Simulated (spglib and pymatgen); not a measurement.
Simulated powder pattern, Cu Kα, λ = 1.54184 Å (kinematic, ideal powder, no thermal factors, no anomalous dispersion; the 14 strongest lines at most, above 1 %, up to 2θ = 90°):

| 2θ (°) | I/Imax (%) |
|---|---|
| 16.35 | 29 |
| 17.82 | 8.7 |
| 19.42 | 100 |
| 24.28 | 22 |
| 32.09 | 18 |
| 33.05 | 17 |
| 34.87 | 28 |
| 35.23 | 37 |
| 39.66 | 9.2 |
| 39.98 | 35 |
| 48.33 | 8.5 |
| 49.74 | 14 |
| 52.81 | 15 |
| 54.62 | 13 |

### Question
To which candidate does the pattern belong?
A. Na5MoNO4, Cmcm (No. 63), a = 9.9561 Å, b = 5.8458 Å, c = 10.8406 Å, α = β = γ = 90.00°
B. NaMo2(P2O7)2, P1 (No. 1), a = 4.9768 Å, b = 7.1404 Å, c = 8.4415 Å, α = 91.60°, β = 92.48°, γ = 106.67°
C. MoH8(NO2)2, C2/m (No. 12), a = 12.1056 Å, b = 7.2047 Å, c = 7.9587 Å, α = γ = 90.00°, β = 116.41°
D. Na4Mo(NO)2, P-1 (No. 2), a = 5.9174 Å, b = 5.9514 Å, c = 8.9847 Å, α = 82.81°, β = 71.52°, γ = 68.88°

### Answer
A, Na5MoNO4, Cmcm (No. 63), a = 9.9561 Å, b = 5.8458 Å, c = 10.8406 Å, α = β = γ = 90.00°

Other candidates: Na4Mo(NO)2, DFT-relaxed, Materials Project mp-18772; MoH8(NO2)2, DFT-relaxed, Materials Project mp-24068; NaMo2(P2O7)2, DFT-relaxed, Materials Project mp-1220983.

Coordinates from mp-554966 of the Materials Project (computed, not measured). Worked out with spglib and pymatgen to 0.01 Å.
